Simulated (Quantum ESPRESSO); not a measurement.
# Ni2H: which magnetic order is lowest, part 2 of 2

Does Ni2H prefer parallel or opposed moments, or none?

Quantum ESPRESSO 7.5; PBE; plane waves with GBRV 1.5 PBE potentials, no spin-orbit coupling.

So far, absolute magnetization (μB): step 2 (start 1: ferro ++) 0.653.

### 4. Run 3, typed as antiferro q=(0,0,1/2) +−+−

This order needs a doubled cell of 6 atoms. The wavevector q is in fractions of the reciprocal vectors of the crystal's primitive cell, as the cells of these inputs are built from it; moments change sign between cells as cos(2π q·R).

The input, pw.in:

```
&CONTROL
  calculation = 'scf'
  prefix = 'pwscf'
  outdir = './tmp'
  pseudo_dir = './pseudo'
  disk_io = 'nowf'
/
&SYSTEM
  ibrav = 0
  celldm(1) = 8
  nat = 6
  ntyp = 3
  ecutwfc = 40
  ecutrho = 280
  nbnd = 48
  occupations = 'smearing'
  smearing = 'fd'
  degauss = 0.00367493
  nspin = 2
  starting_magnetization(1) = 0.0556
  starting_magnetization(2) = -0.0556
  starting_magnetization(3) = 0
/
&ELECTRONS
  conv_thr = 1.2d-08
  electron_maxstep = 150
  mixing_beta = 0.3
/
ATOMIC_SPECIES
Ni1    58.6934 ni_pbe_v1.4.uspp.F.UPF
Ni2    58.6934 ni_pbe_v1.4.uspp.F.UPF
H       1.0080 h_pbe_v1.4.uspp.F.UPF
CELL_PARAMETERS alat
   0.6283341845827    0.0000000000000    0.0000000000000
  -0.3141670922796    0.5441533659086    0.0000000000000
   0.0000000000000    0.0000000000000    2.0456285299074
ATOMIC_POSITIONS crystal
Ni1     0.6666666667    0.3333333333    0.4015000000
Ni2     0.6666666667    0.3333333333    0.9015000000
Ni1     0.3333333333    0.6666666667    0.1270000000
Ni2     0.3333333333    0.6666666667    0.6270000000
H       0.0000000000    0.0000000000    0.0135000000
H       0.0000000000    0.0000000000    0.5135000000
K_POINTS automatic
12 12 3 0 0 0
```

On the command line:

```
> OMP_NUM_THREADS=1 mpirun -n 2 pw.x -nk 2 -in pw.in > pw.out
```

The program printed:

```text
     [... lines left out ...]
Program PWSCF v.7.5 starts
     [... lines left out ...]
     number of atoms/cell      =            6
     [... lines left out ...]
     number of electrons       =        74.00
     number of Kohn-Sham states=           48
     kinetic-energy cutoff     =      40.0000  Ry
     charge density cutoff     =     280.0000  Ry
     scf convergence threshold =      1.2E-08
     [... lines left out ...]
      6 Sym. Ops. (no inversion) found
     [... lines left out ...]
     number of k points=    50  Fermi-Dirac smearing, width (Ry)=  0.0037
     [... lines left out ...]
     iteration # 42     ecut=    40.00 Ry     beta= 0.30
     [... lines left out ...]
     Magnetic moment per site  (integrated on atomic sphere of radius R)
     atom   1 (R=0.177)  charge= 15.0307  magn=  0.0023
     atom   2 (R=0.177)  charge= 15.0308  magn= -0.0022
     atom   3 (R=0.177)  charge= 15.0327  magn=  0.0032
     atom   4 (R=0.177)  charge= 15.0327  magn= -0.0035
     atom   5 (R=0.177)  charge=  1.1251  magn= -0.0000
     atom   6 (R=0.177)  charge=  1.1251  magn=  0.0000
     [... lines left out ...]
     the Fermi energy is    14.5787 ev
!    total energy              =   -1375.38989802 Ry
     estimated scf accuracy    <          9.6E-09 Ry
     smearing contrib. (-TS)   =      -0.00636057 Ry
     [... lines left out ...]
     total magnetization       =    -0.00 Bohr mag/cell
     absolute magnetization    =     0.01 Bohr mag/cell
     convergence has been achieved in  42 iterations
```

Elapsed: 5.1 min, on 2 MPI ranks of Arm Neoverse V1, shared host; peak memory 0.33 GiB.

Spin moment in the atom's sphere by atom:

```tsv
atom	spin moment in the atom's sphere (μB)
Ni1	0.0023
Ni2	-0.0022
Ni3	0.0032
Ni4	-0.0035
H5	0.0000
H6	0.0000
```

Read from the output:

```yaml
smearing_term_ts: 0.08654 eV
magnetization: 0 μB
absolute_magnetization: 0.012 μB
final_state: non-magnetic
```

### 5. Run 4, typed as antiferro q=(0,1/2,1/2) +−+−

This order needs a doubled cell of 6 atoms.

The input, pw.in:

```
&CONTROL
  calculation = 'scf'
  prefix = 'pwscf'
  outdir = './tmp'
  pseudo_dir = './pseudo'
  disk_io = 'nowf'
/
&SYSTEM
  ibrav = 0
  celldm(1) = 8
  nat = 6
  ntyp = 3
  ecutwfc = 40
  ecutrho = 280
  nbnd = 48
  occupations = 'smearing'
  smearing = 'fd'
  degauss = 0.00367493
  nspin = 2
  starting_magnetization(1) = 0.0556
  starting_magnetization(2) = -0.0556
  starting_magnetization(3) = 0
/
&ELECTRONS
  conv_thr = 1.2d-08
  electron_maxstep = 150
  mixing_beta = 0.3
/
ATOMIC_SPECIES
Ni1    58.6934 ni_pbe_v1.4.uspp.F.UPF
Ni2    58.6934 ni_pbe_v1.4.uspp.F.UPF
H       1.0080 h_pbe_v1.4.uspp.F.UPF
CELL_PARAMETERS alat
   0.6283341845827    0.0000000000000    0.0000000000000
  -0.6283341845591    1.0883067318172    0.0000000000000
  -0.3141670922796    0.5441533659086    1.0228142649537
ATOMIC_POSITIONS crystal
Ni1     0.6666666667    0.7651666666    0.8030000000
Ni2     0.6666666667    0.2651666666    0.8030000000
Ni1     0.3333333333    0.2063333333    0.2540000000
Ni2     0.3333333333    0.7063333333    0.2540000000
H       0.0000000000    0.9865000000    0.0270000000
H       0.0000000000    0.4865000000    0.0270000000
K_POINTS automatic
12 6 6 0 0 0
```

The program printed:

```text
     [... lines left out ...]
Program PWSCF v.7.5 starts
     [... lines left out ...]
     number of atoms/cell      =            6
     [... lines left out ...]
     number of electrons       =        74.00
     number of Kohn-Sham states=           48
     kinetic-energy cutoff     =      40.0000  Ry
     charge density cutoff     =     280.0000  Ry
     scf convergence threshold =      1.2E-08
     [... lines left out ...]
      2 Sym. Ops. (no inversion) found
     [... lines left out ...]
     number of k points=   176  Fermi-Dirac smearing, width (Ry)=  0.0037
     [... lines left out ...]
     iteration # 25     ecut=    40.00 Ry     beta= 0.30
     [... lines left out ...]
     Magnetic moment per site  (integrated on atomic sphere of radius R)
     atom   1 (R=0.177)  charge= 15.0329  magn= -0.0030
     atom   2 (R=0.177)  charge= 15.0329  magn=  0.0027
     atom   3 (R=0.177)  charge= 15.0316  magn=  0.0035
     atom   4 (R=0.177)  charge= 15.0316  magn= -0.0029
     atom   5 (R=0.177)  charge=  1.1255  magn=  0.0000
     atom   6 (R=0.177)  charge=  1.1255  magn= -0.0000
     [... lines left out ...]
     the Fermi energy is    14.5795 ev
!    total energy              =   -1375.38991653 Ry
     estimated scf accuracy    <          9.9E-09 Ry
     smearing contrib. (-TS)   =      -0.00626758 Ry
     [... lines left out ...]
     total magnetization       =     0.00 Bohr mag/cell
     absolute magnetization    =     0.01 Bohr mag/cell
     convergence has been achieved in  25 iterations
```

The job ended after 11 min (2 MPI ranks; peak memory 0.61 GiB; 22 min of CPU time).

Numbers from this step:

```yaml
smearing_term_ts: 0.08527 eV
magnetization: 0 μB
absolute_magnetization: 0.013 μB
final_state: non-magnetic
largest_moment: 0 μB
```

### 6. Run 5 (no spin polarisation)

The input, pw.in:

```
&CONTROL
  calculation = 'scf'
  prefix = 'pwscf'
  outdir = './tmp'
  pseudo_dir = './pseudo'
  disk_io = 'nowf'
/
&SYSTEM
  ibrav = 0
  celldm(1) = 8
  nat = 3
  ntyp = 2
  ecutwfc = 40
  ecutrho = 280
  nbnd = 26
  occupations = 'smearing'
  smearing = 'fd'
  degauss = 0.00367493
/
&ELECTRONS
  conv_thr = 6d-09
  electron_maxstep = 150
  mixing_beta = 0.3
/
ATOMIC_SPECIES
Ni     58.6934 ni_pbe_v1.4.uspp.F.UPF
H       1.0080 h_pbe_v1.4.uspp.F.UPF
CELL_PARAMETERS alat
   0.6283341845827    0.0000000000000    0.0000000000000
  -0.3141670922796    0.5441533659086    0.0000000000000
   0.0000000000000    0.0000000000000    1.0228142649537
ATOMIC_POSITIONS crystal
Ni      0.6666666667    0.3333333333    0.8030000000
Ni      0.3333333333    0.6666666667    0.2540000000
H       0.0000000000    0.0000000000    0.0270000000
K_POINTS automatic
12 12 6 0 0 0
```

The program printed:

```text
     [... lines left out ...]
Program PWSCF v.7.5 starts
     [... lines left out ...]
     number of atoms/cell      =            3
     [... lines left out ...]
     number of electrons       =        37.00
     number of Kohn-Sham states=           26
     kinetic-energy cutoff     =      40.0000  Ry
     charge density cutoff     =     280.0000  Ry
     scf convergence threshold =      6.0E-09
     [... lines left out ...]
      6 Sym. Ops. (no inversion) found
     [... lines left out ...]
     number of k points=   100  Fermi-Dirac smearing, width (Ry)=  0.0037
     [... lines left out ...]
     iteration # 12     ecut=    40.00 Ry     beta= 0.30
     [... lines left out ...]
     the Fermi energy is    14.5786 ev
!    total energy              =    -687.69495336 Ry
     estimated scf accuracy    <          3.6E-09 Ry
     smearing contrib. (-TS)   =      -0.00318025 Ry
     [... lines left out ...]
     convergence has been achieved in  12 iterations
```

Run time: 22 s. Hardware: 2 MPI ranks; peak memory 0.17 GiB; 44 s of CPU time.

Numbers from this step:

```yaml
smearing_term_ts: 0.04327 eV
final_state: non-magnetic (no spin polarisation)
```

### 7. Energies of the orders

An order is kept where moments of 0.15 μB or more survive with the typed signs; meshes match where a doubled cell samples the same k points as the first cell.

Orders:

```tsv
start	final state	typed order kept	energy over the lowest (meV a seeded atom)	largest site moment (μB)	net moment (μB a cell of the first run)	mesh matched	CPU time (s)
ferro ++	ferromagnetic	yes	0	0.2966	0.5653	yes	107.6
antiferro +-	non-magnetic	no	5.48	0	0	yes	148.7
antiferro q=(0,0,1/2) +-+-	non-magnetic	no	5.48	0.003462	0	yes	615.5
antiferro q=(0,1/2,1/2) +-+-	non-magnetic	no	5.417	0.003503	0	no	1290
no spin polarisation	non-magnetic	-	5.45	0	0	yes	43.69
```

### 8. The lowest state again, with its states saved

Changes to pw.in since step 6:

```diff
@@ -5,3 +5,3 @@
   pseudo_dir = './pseudo'
-  disk_io = 'nowf'
+  disk_io = 'low'
 /
@@ -14,3 +14,3 @@
   ecutrho = 280
-  nbnd = 26
+  nbnd = 31
   occupations = 'smearing'
@@ -18,2 +18,5 @@
   degauss = 0.00367493
+  nspin = 2
+  starting_magnetization(1) = 0.0556
+  starting_magnetization(2) = 0
 /
```

The program printed:

```text
     [... lines left out ...]
Program PWSCF v.7.5 starts
     [... lines left out ...]
     number of atoms/cell      =            3
     [... lines left out ...]
     number of electrons       =        37.00
     number of Kohn-Sham states=           31
     kinetic-energy cutoff     =      40.0000  Ry
     charge density cutoff     =     280.0000  Ry
     scf convergence threshold =      6.0E-09
     [... lines left out ...]
      6 Sym. Ops. (no inversion) found
     [... lines left out ...]
     number of k points=   100  Fermi-Dirac smearing, width (Ry)=  0.0037
     [... lines left out ...]
     iteration # 15     ecut=    40.00 Ry     beta= 0.30
     [... lines left out ...]
     Magnetic moment per site  (integrated on atomic sphere of radius R)
     atom   1 (R=0.177)  charge= 15.0290  magn=  0.2856
     atom   2 (R=0.177)  charge= 15.0308  magn=  0.2965
     atom   3 (R=0.177)  charge=  1.1261  magn= -0.0064
     [... lines left out ...]
     the Fermi energy is    14.6599 ev
!    total energy              =    -687.69575455 Ry
     estimated scf accuracy    <          5.0E-09 Ry
     smearing contrib. (-TS)   =      -0.00289787 Ry
     [... lines left out ...]
     total magnetization       =     0.57 Bohr mag/cell
     absolute magnetization    =     0.65 Bohr mag/cell
     convergence has been achieved in  15 iterations
```

The job ended after 62 s (2 MPI ranks; peak memory 0.22 GiB; 2 min of CPU time).

This step gave:

* smearing term TS: 0.03943 eV
* magnetization: 0.565 μB
* absolute magnetization: 0.653 μB
* final state: ferromagnetic
* largest moment: 0.2965 μB

### 9. Another way to count moments

projwfc.x projects the saved states on orthogonalised atomic orbitals of the pseudopotential files.

The program printed:

```text
[banner, memory and clock lines left out]
Program PROJWFC v.7.5 starts

     [... lines left out ...]
     IMPORTANT: XC functional enforced from input :
     Exchange-correlation= PBE
                           (   1   4   3   4   0   0   0)
     Any further DFT definition will be discarded
     Please, verify this is what you really want

     G-vector sticks info

     Check: negative core charge=   -0.000018

     Gaussian broadening (read from input): ngauss,degauss=   0    0.010000

     Calling projwave ....

  Problem Sizes
  natomwfc =           27
  nbnd     =           31
  nkstot   =          200
  npwx     =          780
  nkb      =           38

     Atomic states used for projection
     (read from pseudopotential files):

     state #   1: atom   1 (Ni ), wfc  1 (l=0 m= 1)
     state #   2: atom   1 (Ni ), wfc  2 (l=1 m= 1)
     state #   3: atom   1 (Ni ), wfc  2 (l=1 m= 2)
     state #   4: atom   1 (Ni ), wfc  2 (l=1 m= 3)
     state #   5: atom   1 (Ni ), wfc  3 (l=2 m= 1)
     state #   6: atom   1 (Ni ), wfc  3 (l=2 m= 2)
     state #   7: atom   1 (Ni ), wfc  3 (l=2 m= 3)
     state #   8: atom   1 (Ni ), wfc  3 (l=2 m= 4)
     state #   9: atom   1 (Ni ), wfc  3 (l=2 m= 5)
     state #  10: atom   1 (Ni ), wfc  4 (l=0 m= 1)
     state #  11: atom   1 (Ni ), wfc  5 (l=1 m= 1)
     state #  12: atom   1 (Ni ), wfc  5 (l=1 m= 2)
     state #  13: atom   1 (Ni ), wfc  5 (l=1 m= 3)
     state #  14: atom   2 (Ni ), wfc  1 (l=0 m= 1)
     state #  15: atom   2 (Ni ), wfc  2 (l=1 m= 1)
     state #  16: atom   2 (Ni ), wfc  2 (l=1 m= 2)
     state #  17: atom   2 (Ni ), wfc  2 (l=1 m= 3)
     state #  18: atom   2 (Ni ), wfc  3 (l=2 m= 1)
     state #  19: atom   2 (Ni ), wfc  3 (l=2 m= 2)
     state #  20: atom   2 (Ni ), wfc  3 (l=2 m= 3)
     state #  21: atom   2 (Ni ), wfc  3 (l=2 m= 4)
     state #  22: atom   2 (Ni ), wfc  3 (l=2 m= 5)
     state #  23: atom   2 (Ni ), wfc  4 (l=0 m= 1)
     state #  24: atom   2 (Ni ), wfc  5 (l=1 m= 1)
     state #  25: atom   2 (Ni ), wfc  5 (l=1 m= 2)
     state #  26: atom   2 (Ni ), wfc  5 (l=1 m= 3)
     state #  27: atom   3 (H  ), wfc  1 (l=0 m= 1)

 [... projections of the bands left out ...]

Lowdin Charges:

     Atom #   1: total charge =  18.0554, s =  2.4285, p =  7.0417, d =  8.5853,
                 spin up      =   9.1686, s =  1.2120,
                 spin up      =   9.1686, p =  3.5118, pz=  1.1735, px=  1.1692, py=  1.1692,
                 spin up      =   9.1686, d =  4.4448, dz2=  0.8887, dxz=  0.8933, dyz=  0.8933, dx2-y2=  0.8847, dxy=  0.8847,
                 spin down    =   8.8868, s =  1.2164,
                 spin down    =   8.8868, p =  3.5299, pz=  1.1799, px=  1.1750, py=  1.1750,
                 spin down    =   8.8868, d =  4.1405, dz2=  0.8274, dxz=  0.8259, dyz=  0.8259, dx2-y2=  0.8306, dxy=  0.8306,
                 polarization =   0.2818, s = -0.0044, p = -0.0181, d =  0.3043,
     Atom #   2: total charge =  18.0526, s =  2.4292, p =  7.0392, d =  8.5842,
                 spin up      =   9.1729, s =  1.2124,
                 spin up      =   9.1729, p =  3.5104, pz=  1.1733, px=  1.1686, py=  1.1686,
                 spin up      =   9.1729, d =  4.4501, dz2=  0.8893, dxz=  0.8940, dyz=  0.8940, dx2-y2=  0.8863, dxy=  0.8863,
                 spin down    =   8.8797, s =  1.2168,
                 spin down    =   8.8797, p =  3.5288, pz=  1.1795, px=  1.1746, py=  1.1746,
                 spin down    =   8.8797, d =  4.1341, dz2=  0.8260, dxz=  0.8255, dyz=  0.8255, dx2-y2=  0.8286, dxy=  0.8286,
                 polarization =   0.2932, s = -0.0044, p = -0.0183, d =  0.3160,
     Atom #   3: total charge =   0.8021, s =  0.8021, p =  0.0000, d =  0.0000,
                 spin up      =   0.3993, s =  0.3993,
                 spin up      =   0.3993, p =  0.0000, pz=  0.0000, px=  0.0000, py=  0.0000,
                 spin up      =   0.3993, d =  0.0000, dz2=  0.0000, dxz=  0.0000, dyz=  0.0000, dx2-y2=  0.0000, dxy=  0.0000,
                 spin down    =   0.4028, s =  0.4028,
                 spin down    =   0.4028, p =  0.0000, pz=  0.0000, px=  0.0000, py=  0.0000,
                 spin down    =   0.4028, d =  0.0000, dz2=  0.0000, dxz=  0.0000, dyz=  0.0000, dx2-y2=  0.0000, dxy=  0.0000,
                 polarization =  -0.0034, s = -0.0034, p =  0.0000, d =  0.0000,
     Spilling Parameter:   0.0024
```

The job ended after 1.9 s (2 MPI ranks; peak memory 0.06 GiB).

```tsv
atom	moment in the sphere (μB)	Löwdin moment (μB)	Löwdin charge (e)
Ni1	0.286	0.282	18.055
Ni2	0.296	0.293	18.053
H3	-0.006	-0.003	0.802
```

### 10. Results

```json
{"lowest state found": "ferromagnetic (from ferro ++)", "largest site moment": "0.297 μB", "state without moments": "5.42 meV a seeded atom higher"}
```

**Reading.** At this level spin polarisation gains little. 3 starts lost their moments. The k meshes of the cells are not all equivalent, which blurs small differences. The largest moment reads 0.30 μB in the sphere and 0.29 μB by Löwdin projection; a site moment hangs on how space is shared out. This is the lowest of 5 collinear or spinless starts, no proof of the ground state.

[Logs and program files are shortened in this print: banners, set-up blocks, solver, clock and traceback lines can be left out without a mark of their own.]

[Logs are printed without paths, hosts, clocks, repeated set-up lines and the standing remarks that a program may print on its own settings, such as how far it seeks lower states.]

[Hosts, paths, dates, database ids (printed as entryN), source tags and the programs' standing remarks are cut or masked in the printed files.]

[Where a cell is said to come from a database of computed structures, the database is the Materials Project.]
